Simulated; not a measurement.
Cl3Sm, sextet, geometry from GFN2-xTB (such geometries of metal compounds can be far from the true shape) (core potentials on Sm); HF/def2-SVP run with an electronic-structure code.

Here is a job for the program.
Input for the program:
```yaml
crystal:
  periodic: [false, false, false]
  atoms:
    - {symbol: Sm, position_ang: [0.43281855, 0.21389868, 0.08048489]}
    - {symbol: Cl, position_ang: [-1.76748180, -0.74749701, -0.36908145]}
    - {symbol: Cl, position_ang: [-1.13955784, 1.84001456, -0.98267266]}
    - {symbol: Cl, position_ang: [1.32852493, -1.87261862, 1.05822096]}
basis:
  gaussian:
    orbitals: def2-SVP
hamiltonian:
  xc: hf
magnetization: {spin_polarized: true, initial_magnetization: 5}
```

The log (banner, timings and long lists left out):

```
Functional definition: HF
basis functions trapped inside cores are left out: 1
1142 factors; integrals over basis functions are off by at most 6.9e-4 eV
mean field evaluation 1: about -55318.7757 eV, gradient 1.1e2 eV
mean field evaluation 2: about -55319.0519 eV, gradient 1.1e2 eV
mean field evaluation 4: about -55351.7934 eV, gradient 2.2e1 eV
mean field evaluation 8: about -55356.7406 eV, gradient 1.2e0 eV
mean field evaluation 16: about -55356.9260 eV, gradient 3.6e-1 eV
mean field evaluation 32: about -55356.9757 eV, gradient 1.4e-1 eV
mean field evaluation 64: about -55357.0392 eV, gradient 4.7e-2 eV
mean field evaluation 96: about -55357.0424 eV, gradient 2.5e-1 eV
mean field evaluation 128: about -55356.9913 eV, gradient 3.3e0 eV
mean field evaluation 160: about -55357.0360 eV, gradient 6.5e-2 eV
mean field evaluation 192: about -55357.0367 eV, gradient 5.7e-2 eV
mean field evaluation 224: about -55357.0259 eV, gradient 1.2e-1 eV
mean field evaluation 256: about -55357.0203 eV, gradient 7.5e-2 eV
mean field evaluation 288: about -55357.0030 eV, gradient 1.2e-1 eV
mean field evaluation 320: about -55356.9772 eV, gradient 1.3e-1 eV
mean field evaluation 352: about -55350.7154 eV, gradient 2.5e1 eV
mean field evaluation 384: about -55354.4414 eV, gradient 6.2e-1 eV
mean field evaluation 416: about -55349.3813 eV, gradient 4.8e0 eV
mean field evaluation 448: about -53999.4496 eV, gradient 8.4e2 eV
mean field evaluation 480: about -55357.0003 eV, gradient 2.6e0 eV
mean field evaluation 512: about -55350.2036 eV, gradient 6.0e0 eV
mean field evaluation 544: about -55356.8741 eV, gradient 2.4e0 eV
mean field evaluation 576: about -55357.0384 eV, gradient 1.2e-6 eV
mean field -55357.04280478 eV, -2034.3338007243 hartree, gradient 3.2e-6 eV, S^2 8.758969; 6 other end points of the search recorded, 0 dependent functions left out
reference -55357.04280478 eV, -2034.3338007243 hartree; 45, 40 occupied and 86, 91 virtual orbitals, 1142 factors
Total energy: -55357.04280478 eV, -2034.3338007243 hartree
```
